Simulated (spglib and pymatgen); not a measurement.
## Cs₂Na₂IrO₄: a form to analyse

An unreduced description of a crystal follows.

```
Cs2Na2IrO4
1.0
    3.68535    -3.01567     9.47605
    6.04438    -3.01567     0.00000
    3.68535     3.01567     9.47605
Cs Ir Na O
4 2 4 8
Cartesian
  6.05061  -0.98073  12.98190
  4.68406   2.03494  10.40063
  6.90173  -0.98073   9.40280
  9.87733  -0.98073  13.97973
  7.21001  -0.98073  16.42929
  8.38953  -3.99640  11.69127
  6.31813  -0.98073   6.25012
  3.58565  -0.98073   5.44086
  6.77558  -3.99640   7.65636
  3.46368  -0.98073   8.46562
  8.23024  -2.35225   6.66422
  7.56117  -3.99640   9.92967
  4.86347   0.66342   7.24226
  2.97561  -0.98073   3.09365
 11.91559  -2.62487  16.14027
  5.53254  -0.98073   3.97681
  4.86347  -2.62487   7.24226
 10.11810  -3.99640  10.81284
```

**Question.** Reduce this cell to its standard setting and name the space group.

**Answer.** Monoclinic, point group 2/m, Pearson symbol mS36; the primitive cell holds 18 atoms. Sites, in one of the equivalent choices of origin:

Space group C2/m (No. 12); a = 12.089 Å, b = 6.031 Å, c = 9.765 Å, α = γ = 90.00°, β = 103.98°

| atom | site | symmetry | x | y | z |
|---|---|---|---|---|---|
| Cs | 4i | m | 0.3331 | 0.0000 | 0.1362 |
| Cs | 4i | m | 0.1702 | 0.5000 | 0.2415 |
| Na | 4i | m | 0.0261 | 0.0000 | 0.6596 |
| Na | 4i | m | 0.2166 | 0.0000 | 0.4258 |
| Ir | 2a | 2/m | 0.0000 | 0.0000 | 0.0000 |
| Ir | 2d | 2/m | 0.0000 | 0.5000 | 0.5000 |
| O | 8j | 1 | 0.1167 | 0.2726 | 0.5305 |
| O | 4i | m | 0.3751 | 0.5000 | 0.0927 |
| O | 4i | m | 0.1048 | 0.0000 | 0.1859 |

Coordinates from mp-616507 of the Materials Project (computed, not measured). Analysis: spglib and pymatgen, 0.01 Å.
